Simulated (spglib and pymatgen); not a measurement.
## BaCr₂AsO₁₀: one structure

The cell below is in an arbitrary setting: basis, origin, orientation and order of atoms are not standard.

```cif
data_As2Ba2Cr4O20
_chemical_formula_sum 'As2 Ba2 Cr4 O20'
_space_group_name_H-M_alt 'P 1'
_space_group_IT_number 1
_cell_length_a 8.22793
_cell_length_b 12.46132
_cell_length_c 11.11109
_cell_angle_alpha 76.021
_cell_angle_beta 43.264
_cell_angle_gamma 111.420
loop_
_space_group_symop_operation_xyz
  'x, y, z'
loop_
_atom_site_label
_atom_site_type_symbol
_atom_site_fract_x
_atom_site_fract_y
_atom_site_fract_z
_atom_site_occupancy
As1 As 0.39030 0.18393 0.63094 1
As2 As 0.68510 0.72373 0.42434 1
Ba1 Ba 0.85000 0.09323 0.63634 1
Ba2 Ba 0.22540 0.81443 0.41894 1
Cr1 Cr 0.22930 0.57063 0.19334 1
Cr2 Cr 0.84610 0.33703 0.86194 1
Cr3 Cr 0.00330 0.23723 0.15314 1
Cr4 Cr 0.07210 0.67043 0.90214 1
O1 O 0.25170 0.44453 0.21904 1
O2 O 0.35100 0.07593 0.79904 1
O3 O 0.83950 0.28323 0.74514 1
O4 O 0.60910 0.44433 0.21244 1
O5 O 0.14900 0.76243 0.96294 1
O6 O 0.61890 0.76763 0.85324 1
O7 O 0.74990 0.42133 0.41634 1
O8 O 0.96600 0.07853 0.83044 1
O9 O 0.95180 0.13123 0.32124 1
O10 O 0.12360 0.77643 0.73404 1
O11 O 0.32550 0.48633 0.63894 1
O12 O 0.72440 0.83173 0.25624 1
O13 O 0.10940 0.82913 0.22484 1
O14 O 0.63530 0.20823 0.37154 1
O15 O 0.45650 0.14003 0.20204 1
O16 O 0.92640 0.14523 0.09234 1
O17 O 0.23590 0.62443 0.31014 1
O18 O 0.44010 0.69943 0.68374 1
O19 O 0.46630 0.46333 0.84284 1
O20 O 0.82370 0.46313 0.83624 1
```

Task: Determine the space group and list the independent atoms.

Result: Triclinic, point group -1, Pearson symbol aP28; the primitive cell holds 28 atoms. Sites, in one of the equivalent choices of origin:

Space group P-1 (No. 2); a = 7.616 Å, b = 8.159 Å, c = 8.228 Å, α = 117.87°, β = 91.03°, γ = 100.91°

| atom | site | symmetry | x | y | z |
|---|---|---|---|---|---|
| Ba | 2i | 1 | 0.2519 | 0.1394 | 0.7184 |
| Cr | 2i | 1 | 0.5911 | 0.2834 | 0.1923 |
| Cr | 2i | 1 | 0.2175 | 0.6168 | 0.2595 |
| As | 2i | 1 | 0.1666 | 0.2301 | 0.2742 |
| O | 2i | 1 | 0.0725 | 0.1247 | 0.3936 |
| O | 2i | 1 | 0.1065 | 0.1221 | 0.0374 |
| O | 2i | 1 | 0.4017 | 0.2544 | 0.3129 |
| O | 2i | 1 | 0.1438 | 0.4675 | 0.3666 |
| O | 2i | 1 | 0.6753 | 0.5095 | 0.2657 |
| O | 2i | 1 | 0.7439 | 0.1914 | 0.2380 |
| O | 2i | 1 | 0.4710 | 0.8226 | 0.0303 |
| O | 2i | 1 | 0.6394 | 0.1862 | 0.5930 |
| O | 2i | 1 | 0.0469 | 0.6706 | 0.1899 |
| O | 2i | 1 | 0.3179 | 0.4907 | 0.0853 |

Structure: Materials Project mp-1193143, relaxed with DFT. (spglib and pymatgen; tolerance 0.01 Å.)
